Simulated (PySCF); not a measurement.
Gas-phase reaction: H2SO4 + SO2 = 2 SH + 3 O2

Energies from PySCF (xtb for GFN2), thermal terms from the rigid-rotor harmonic-oscillator model, ideal gas at 1 bar. 'Table' is the NASA 1993 thermochemical table (part measured, part estimated). After a fit of one offset per element over all species, the range-separated, M06-2X, PBE0/def2-QZVP and CCSD(T)/def2-TZVPP enthalpies, where run, lie to one side of the table for H2SO4 (+23 kJ/mol): a fault of the table's entry, another state or a shared error of the levels is possible; this was not checked at source. † marks an energy on the PBE0/def2-TZVP geometry and frequencies; other levels use their own. CCSD(T) freezes the core. 6-31G* has spherical d functions here. Open shells (unrestricted): SH (multiplicity 2, electronic degeneracy 4), O2 (multiplicity 3); the rest are closed-shell singlets. GFN2 has no spin-polarisation term. Spin-orbit splitting is ignored; it lowers the true energy and changes the entropy of SH. No R ln 2 is added for the mirror-image form of H2SO4. CCSD(T) isn't extrapolated to the basis-set limit; its ΔH°(298 K) is 814.5 kJ in def2-SVP and 1214.7 kJ in def2-TZVPP. The harmonic model lacks anharmonicity and excited electronic states, which grow with temperature; levels with a mode under 35 cm⁻¹ are left out. Internal rotation in H2SO4 is treated as a harmonic vibration of one conformer, which makes the entropy rough. The table's entry may be an old estimate for H2SO4, SH (not checked at source). Warning, large T1 diagnostic: SO2 (CCSD(T)/def2-SVP†).

ΔH° and ΔS° at 298 K: table 1311 kJ, 460 J/K; BLYP/def2-TZVP† 1104 kJ, 467 J/K; CCSD(T)/def2-SVP† 814 kJ, 467 J/K; GFN2-xTB 2067 kJ, 458 J/K; HF/6-31G* 551 kJ, 469 J/K.

Q: With the heat capacities included, give log10 K at 1000, 1400, 1600, 1800, 2000 K for each.

A: 
```csv
T (K),table,BLYP/def2-TZVP†,CCSD(T)/def2-SVP†,GFN2-xTB,HF/6-31G*
1000,-44.3,-33.2,-18.0,-84.1,-4.1
1400,-24.8,-16.8,-6.0,-53.5,4.0
1600,-18.7,-11.7,-2.3,-43.9,6.5
1800,-14.0,-7.8,0.6,-36.5,8.4
2000,-10.3,-4.7,2.9,-30.6,10.0
```
Ten kJ in ΔG° is worth 0.52 decades in K at 1000 K and 0.26 at 2000 K. Holding ΔH° and ΔS° at their 298 K values would give -10.2 (table), -4.4 (BLYP/def2-TZVP†), 3.1 (CCSD(T)/def2-SVP†) at 2000 K.
